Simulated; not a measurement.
A self-consistent single point of CdS (P3m1, 4 atoms in the cell) with the unnamed code.

Method: PBEsol, default PAW files made with PBE (plane waves; the unnamed code).

The change in words: lattice scaled by 0.98; basis.ecutwfc: 30.9 Ry → 33.8 Ry. Reference geometry:
```xyz
4
Lattice="2.0762 -3.5961 0.0000 2.0762 3.5961 0.0000 0.0000 0.0000 6.7402" Properties=species:S:1:pos:R:3 pbc="T T T"
Cd     2.0762    -1.1987     3.4201
Cd     2.0762     1.1987     0.0000
S      2.0762    -1.1987     5.9111
S      2.0762     1.1987     2.5410
```

Reference input (self-consistent single point, DFT, PBEsol, plane waves, default PAW files made with PBE): basis.ecutwfc = 30.9 Ry; kpoints.mp_grid.grid = 7 7 4; hamiltonian.xc = pbesol; hamiltonian.pseudopotentials = {kind: paw} (the program's default PAW files); scf.occupations.method = fermi_dirac; scf.occupations.width = 0.0015 Ry. This run's input differs from it in these lines:

Input for the unnamed code:
```diff
@@ -2,5 +2,5 @@
   lattice:
-    - [2.07621000, -3.59610100, 0.00000000]
-    - [2.07621000, 3.59610100, 0.00000000]
-    - [0.00000000, 0.00000000, 6.74016000]
+    - [2.03468600, -3.52417900, 0.00000000]
+    - [2.03468600, 3.52417900, 0.00000000]
+    - [0.00000000, 0.00000000, 6.60535700]
   atoms:
@@ -11,3 +11,3 @@
 basis:
-  ecutwfc: 30.9 Ry
+  ecutwfc: 33.8 Ry
 kpoints:
```

Output, abridged:

```
SCF iter   1: F=—  HF=-18140.419185 eV  |F-HF|=—  |Δ(HF+E_count)|=         —  Δρ=5.28e-3  dr2=3.41e-2  ethr=1.77e-3  ⟨swp⟩=6.4  Hψ=3729  notcnv=0
all-band conjugate gradients solve this SCF's bands
preconditioner: auto → Resta (q_TF=auto, 2.469 Å⁻¹)
SCF iter   2: F=—  HF=-18140.410992 eV  |F-HF|=—  |Δ(HF+E_count)|=   8.19e-3  Δρ=2.02e-3  dr2=6.11e-3  ethr=6.56e-5  ⟨swp⟩=3.0  Hψ=1744  notcnv=0  defer=47
   [... lines left out ...]
SCF iter   4: F=—  HF=-18140.409491 eV  |F-HF|=—  |Δ(HF+E_count)|=   4.33e-5  Δρ=2.12e-4  dr2=5.87e-5  ethr=5.04e-7  ⟨swp⟩=2.3  Hψ=1346  notcnv=0  defer=47
SCF iter   5: F=—  HF=-18140.409561 eV  |F-HF|=—  |Δ(HF+E_count)|=   6.97e-5  Δρ=4.80e-5  dr2=2.93e-6  ethr=1.13e-7  ⟨swp⟩=2.6  Hψ=1425  notcnv=0  defer=47
SCF iter   6: F=—  HF=-18140.409566 eV  |F-HF|=—  |Δ(HF+E_count)|=   5.70e-6  Δρ=1.30e-5  dr2=2.26e-7  ethr=5.64e-9  ⟨swp⟩=2.0  Hψ=1353  notcnv=0  defer=47
SCF iter   7: F=-18140.409567 eV  HF=-18140.409567 eV  |F-HF|=2.60e-8  |Δ(HF+E_count)|=   5.26e-7  Δρ=3.14e-6  dr2=1.38e-8  ethr=1.92e-10  ⟨swp⟩=8.4  Hψ=4013  notcnv=0
SCF 1 converged in 7 iterations: F = -18140.409567 eV  dr2 = 1.38e-8
Free energy (F): -18140.409567 eV
Internal energy: -18140.409567 eV  (E = F + TS)
E sigma→0 (E₀):  -18140.409567 eV
Fermi energy:    8.077995 eV
--- Forces (eV/Å), atoms counted from 1 ---
  atom   1  Cd    -0.00000000    -0.00000000    -0.39665104
  atom   2  Cd     0.00000000     0.00000000     0.08318698
  atom   3  S     -0.00000000    -0.00000000     0.25297395
  atom   4  S      0.00000000     0.00000000     0.06051219
--- Stress (GPa, compression-positive) ---
        2.416768       0.000000       0.000000
        0.000000       2.416768       0.000000
        0.000000       0.000000       3.831070
  P = ⅓ Tr σ = 2.8882 GPa (28.882 kbar)
  The stress holds the Pulay correction. Without it, at fixed plane waves, as pw.x and ABINIT print it: P = 2.8675 GPa
```

The run converged in 7 iterations. Against the reference run the free energy rises by 7.0 meV/atom, the pressure goes from -1.04 to 2.89 GPa, the largest force goes from 0.339 to 0.397 eV/Å and the gap on the mesh goes from 1.042 to 1.177 eV.

The starting cell has typed, rounded lattice constants, without a prior relaxation at this level. Its lattice was rescaled by up to half a per cent. One atom was moved a little off its site on purpose. For this run, on top of that: lattice scaled by 0.98. The unnamed code's pressure includes its estimate of the finite-basis (Pulay) stress.
